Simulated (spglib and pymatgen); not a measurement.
Sr₅(Br₄Cl)₂ structure problem

```cif
data_Br16Cl4Sr10
_chemical_formula_sum 'Sr10 Br16 Cl4'
_space_group_name_H-M_alt 'P4/n :1'
_space_group_IT_number 85
_space_group_name_Hall 'P 4ab -1ab'
_cell_length_a 11.52698
_cell_length_b 11.52698
_cell_length_c 7.05661
_cell_angle_alpha 90.000
_cell_angle_beta 90.000
_cell_angle_gamma 90.000
loop_
_space_group_symop_operation_xyz
  'x, y, z'
  '-y+1/2, x+1/2, z'
  '-x, -y, z'
  'y+1/2, -x+1/2, z'
  '-x+1/2, -y+1/2, -z'
  'y, -x, -z'
  'x+1/2, y+1/2, -z'
  '-y, x, -z'
loop_
_atom_site_label
_atom_site_type_symbol
_atom_site_symmetry_multiplicity
_atom_site_Wyckoff_symbol
_atom_site_fract_x
_atom_site_fract_y
_atom_site_fract_z
_atom_site_occupancy
Sr1 Sr 2 c 0.50000 0.00000 0.14177 1
Sr2 Sr 8 g 0.34538 0.35732 0.24909 1
Br1 Br 8 g 0.08963 0.29043 0.10580 1
Br2 Br 8 g 0.28530 0.09180 0.37290 1
Cl1 Cl 2 b 0.50000 0.50000 0.50000 1
Cl2 Cl 2 a 0.00000 0.00000 0.00000 1
```

Question: Which lines does a powder of this crystal give with Cu Kα radiation (λ = 1.54184 Å)?

Answer: Simulated powder pattern, Cu Kα, λ = 1.54184 Å (kinematic, ideal powder, no thermal factors, no anomalous dispersion; the 30 strongest lines at most, above 1 %, up to 2θ = 90°):

```csv
2θ (°),d (Å),I/Imax (%),hkl
14.72,6.018,6.8,(101)
21.35,4.163,25,(211)+(121)
26.42,3.374,24,(102)+(301)
27.54,3.239,69,(311)+(131)
30.70,2.912,100,(231)+(212)
34.51,2.599,77,(141)+(302)
34.81,2.578,43,(420)+(240)
35.41,2.535,32,(132)+(312)
37.14,2.421,20,(421)+(241)
40.41,2.232,12,(402)
41.19,2.191,6.8,(341)+(501)
41.97,2.153,5.9,(332)+(511)
42.23,2.140,36,(123)+(213)
44.22,2.048,24,(521)+(251)
45.92,1.976,11,(313)+(133)
49.83,1.830,11,(522)+(252)
50.05,1.823,6.7,(260)+(620)
51.81,1.765,9.0,(261)+(442)
53.12,1.724,7.3,(114)
56.45,1.630,15,(170)+(550)
57.47,1.604,16,(452)+(542)
61.24,1.514,8.2,(370)+(730)
62.21,1.492,11,(702)
62.80,1.480,7.3,(334)
62.99,1.476,8.4,(613)+(163)
65.27,1.430,6.0,(543)+(453)
66.76,1.401,7.2,(811)+(181)
67.31,1.391,6.4,(732)+(372)
72.78,1.299,6.4,(604)
82.41,1.170,8.1,(383)+(833)
```

Structure: Materials Project mp-28021, relaxed with DFT. (spglib and pymatgen; tolerance 0.01 Å.)
